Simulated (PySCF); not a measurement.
Gas-phase reaction: 2 CH3F + 4 CHCl2 = 2 CHCl2F + 2 Cl2 + C4H8 (isobutene)

Method: PySCF energies plus ideal-gas RRHO corrections (1 bar). † marks an energy on the PBE0/def2-TZVP geometry and frequencies. CCSD(T) freezes the core. Open shells (unrestricted): CHCl2 (multiplicity 2); the rest are closed-shell singlets. CHCl2: computed as isolated molecules; such fragments, hydroxides, amides, oligomers or adducts are transient or little studied in the gas. CCSD(T) isn't extrapolated to the basis-set limit.

ωB97X-V/def2-TZVP† gives ΔH°(298 K) = -442 kJ.

Q: What do r2SCAN/def2-TZVP†, CCSD(T)/def2-SVP†, PBE0/def2-SVP† give?

A: r2SCAN/def2-TZVP†: -386 kJ; CCSD(T)/def2-SVP†: -454 kJ; PBE0/def2-SVP†: -423 kJ. For scale, ΔH°(298 K) is -442 kJ at this level, -472 kJ at ωB97M-V/def2-TZVP†, and runs from -576 to -218 kJ over the 19 levels computed.
